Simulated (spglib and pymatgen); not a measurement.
Space group Cmcm (No. 63); a = 4.3469 Å, b = 10.8828 Å, c = 4.0575 Å, α = β = γ = 90.00°

```json
[
 {"atom": "Tb", "site": "4c", "symmetry": "m2m", "x": "0.0000", "y": "0.1390", "z": "0.7500"},
 {"atom": "Ga", "site": "4c", "symmetry": "m2m", "x": "0.0000", "y": "0.5745", "z": "0.2500"}
]
```

### Question
Generate every atomic position in the conventional cell.

### Answer
8 atoms, in fractional coordinates:

```json
[
 {"atom": "Tb", "x": "0.0000", "y": "0.1390", "z": "0.7500"},
 {"atom": "Tb", "x": "0.0000", "y": "0.8610", "z": "0.2500"},
 {"atom": "Tb", "x": "0.5000", "y": "0.3610", "z": "0.2500"},
 {"atom": "Tb", "x": "0.5000", "y": "0.6390", "z": "0.7500"},
 {"atom": "Ga", "x": "0.0000", "y": "0.4255", "z": "0.7500"},
 {"atom": "Ga", "x": "0.0000", "y": "0.5745", "z": "0.2500"},
 {"atom": "Ga", "x": "0.5000", "y": "0.0745", "z": "0.2500"},
 {"atom": "Ga", "x": "0.5000", "y": "0.9255", "z": "0.7500"}
]
```

Structure: Materials Project mp-11417, relaxed with DFT. Worked out with spglib and pymatgen to 0.01 Å.
